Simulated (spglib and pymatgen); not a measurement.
A powder of Y(SiIr)2 is tetragonal.

Simulated powder pattern, Cu Kα, λ = 1.54184 Å (kinematic, ideal powder, no thermal factors, no anomalous dispersion; the 18 strongest lines at most, above 1 %, up to 2θ = 90°):

```
2θ (°)  I/Imax (%)
------  ----------
18.26           19
23.57           13
27.55           40
28.51           44
32.26          100
35.34           57
36.11           98
44.23           77
48.95           51
52.10           23
52.90           28
53.47           17
57.84           27
64.34           26
70.68           19
73.82           20
76.06           23
84.85           22
```

### Question
Index the lines and give the lattice centring and cell parameters.

### Answer
Centring P, a = b = 4.0954 Å, c = 9.7147 Å, α = β = γ = 90.00°. Lines: 18.26° (002), 23.57° (101), 27.55° (003), 28.51° (102), 32.26° (111), 35.34° (103), 36.11° (112), 44.23° (200), 48.95° (114), 52.10° (105), 52.90° (203), 53.47° (212), 57.84° (213), 64.34° (220), 70.68° (215), 73.82° (311), 76.06° (312), 84.85° (314). The structure behind the pattern has space group P4/nmm, origin choice 1 (No. 129); the lines alone need not fix it.

The structure is the DFT-relaxed one (GGA, GGA+U or r2SCAN) of Materials Project entry mp-3896. Analysis: spglib and pymatgen, 0.01 Å.
